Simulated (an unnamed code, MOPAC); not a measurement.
System: H2N, doublet: symmetric bend, bond length relaxed. Scanned: H-N-H angle. Other coordinates (N-H bond length) were minimised at PBE0/def2-TZVP.

Levels: CASSCF(7,6)/cc-pVDZ (unnamed code); PM6, unrestricted, heats of formation (MOPAC); CCSDT/cc-pVDZ = CCSDT on UHF/cc-pVDZ, frozen core run with the unnamed code; FCI/cc-pVDZ = full CI/cc-pVDZ, frozen core in the unnamed code.

Energies relative to the lowest point of each profile, in mEh:

```json
[
 {"a / °": "173.90", "CASSCF(7,6)/cc-pVDZ": "68.2", "PM6": "44.9", "CCSDT/cc-pVDZ": "61.6"},
 {"a / °": "163.11", "CASSCF(7,6)/cc-pVDZ": "60.2", "PM6": "39.6", "CCSDT/cc-pVDZ": "55.4"},
 {"a / °": "148.73", "CASSCF(7,6)/cc-pVDZ": "43.4", "PM6": "27.1", "CCSDT/cc-pVDZ": "40.7"},
 {"a / °": "139.36", "CASSCF(7,6)/cc-pVDZ": "31.0", "PM6": "18.0", "CCSDT/cc-pVDZ": "29.3"},
 {"a / °": "122.91", "CASSCF(7,6)/cc-pVDZ": "11.8", "PM6": "4.8", "CCSDT/cc-pVDZ": "11.1"},
 {"a / °": "116.18", "CASSCF(7,6)/cc-pVDZ": "6.1", "PM6": "1.6", "CCSDT/cc-pVDZ": "5.6"},
 {"a / °": "107.07", "CASSCF(7,6)/cc-pVDZ": "1.1", "PM6": "0.0", "CCSDT/cc-pVDZ": "1.0"},
 {"a / °": "101.82", "CASSCF(7,6)/cc-pVDZ": "0.0", "PM6": "0.7", "CCSDT/cc-pVDZ": "0.0"},
 {"a / °": "91.12", "CASSCF(7,6)/cc-pVDZ": "2.2", "PM6": "6.1", "CCSDT/cc-pVDZ": "2.4"},
 {"a / °": "82.05", "CASSCF(7,6)/cc-pVDZ": "9.2", "PM6": "15.3", "CCSDT/cc-pVDZ": "9.5"},
 {"a / °": "74.84", "CASSCF(7,6)/cc-pVDZ": "18.4", "PM6": "25.8", "CCSDT/cc-pVDZ": "18.7"},
 {"a / °": "66.68", "CASSCF(7,6)/cc-pVDZ": "32.9", "PM6": "41.5", "CCSDT/cc-pVDZ": "33.2"}
]
```

Task: Estimate the FCI/cc-pVDZ values at these points.

Result: 173.90: 61.6; 163.11: 55.4; 148.73: 40.7; 139.36: 29.3; 122.91: 11.1; 116.18: 5.6; 107.07: 1.0; 101.82: 0.0; 91.12: 2.4; 82.05: 9.4; 74.84: 18.6; 66.68: 33.1 (mEh).
